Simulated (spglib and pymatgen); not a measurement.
An unreduced description of a crystal follows.

```
BaWO4
1.0
    8.34102    -6.71370    -4.21845
   -2.11717     6.32918     1.43875
   -3.84122    -9.33468     7.26110
Ba O W
2 8 2
Direct
  0.62949   0.33302   0.49726
  0.37949   0.33302   0.99726
  0.85403   0.10514   0.82030
  0.37407   0.49914   0.82030
  0.15495   0.56090   0.67422
  0.63491   0.16690   0.67422
  0.92707   0.10514   0.32030
  0.80103   0.49914   0.32030
  0.20795   0.16690   0.17422
  0.08191   0.56090   0.17422
  0.12949   0.33302   0.49726
  0.87949   0.33302   0.99726
```

Question: What is the symmetry of this crystal? Give space group, standard cell and sites.

Answer: Tetragonal, point group 4/mmm, Pearson symbol tI24; the primitive cell holds 12 atoms. Sites, in one of the equivalent choices of origin:

Space group I4₁/amd, origin choice 1 (No. 141); a = 8.138 Å, b = 8.138 Å, c = 7.349 Å, α = 90.00°, β = 90.00°, γ = 90.00°

| atom | site | symmetry | x | y | z |
|---|---|---|---|---|---|
| Ba | 4b | -4m2 | 0.0000 | 0.0000 | 0.5000 |
| W | 4a | -4m2 | 0.0000 | 0.0000 | 0.0000 |
| O | 16h | .m. | 0.1770 | 0.0000 | 0.1515 |

The structure is the DFT-relaxed one (GGA, GGA+U or r2SCAN) of Materials Project entry mp-1095315. (spglib and pymatgen; tolerance 0.01 Å.)
